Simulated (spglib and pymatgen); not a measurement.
# Tb6InCo2: one structure

The cell below is in an arbitrary setting: basis, origin, orientation and order of atoms are not standard.

```xyz
18
Lattice="-9.3616 0.0000 0.0000 4.6808 4.8778 4.9684 9.3616 0.0000 -9.9369" Properties=species:S:1:pos:R:3 pbc="T T T"
Co    -7.0957     1.1862     0.2301
Co     2.2659     1.1862    -1.9908
Co     6.9467     4.5040    -0.8804
Co     2.2659     2.7463    -5.8488
In    -2.4149     1.1862    -0.8804
In     6.9467     1.1862    -5.8488
Tb     0.5178     1.1862    -4.1147
Tb    -2.4149     3.1865     1.4570
Tb     0.5178     1.1862    -7.5829
Tb     6.9467     3.1865    -3.2177
Tb     4.0140     1.1862    -7.5829
Tb    -4.4191     4.2801     4.0881
Tb     4.0140     1.1862    -4.1147
Tb     0.2617     2.9701    -0.8804
Tb     2.2659     4.0638    -3.5115
Tb    -0.4106     4.2801     4.0881
Tb     2.2659     4.0638     1.7507
Tb     4.2702     2.9701    -0.8804
```

Find the space group, the conventional cell and the occupied Wyckoff positions.

Orthorhombic, point group mmm, Pearson symbol oI36; the primitive cell holds 18 atoms. Sites, in one of the equivalent choices of origin:

Space group Immm (No. 71); a = 9.3616 Å, b = 9.7556 Å, c = 9.9369 Å, α = 90.00°, β = 90.00°, γ = 90.00°

```csv
atom,site,symmetry,x,y,z
Tb,8l,m..,0.0000,0.2950,0.2352
Tb,8n,..m,0.2859,0.3171,0.0000
Tb,8m,.m.,0.1867,0.0000,0.1745
In,2b,mmm,0.5000,0.0000,0.0000
In,2d,mmm,0.0000,0.5000,0.0000
Co,4g,m2m,0.0000,0.1599,0.0000
Co,4i,mm2,0.0000,0.0000,0.3882
```

Structure: Materials Project mp-1208520, relaxed with DFT. By spglib and pymatgen, symprec 0.01 Å.
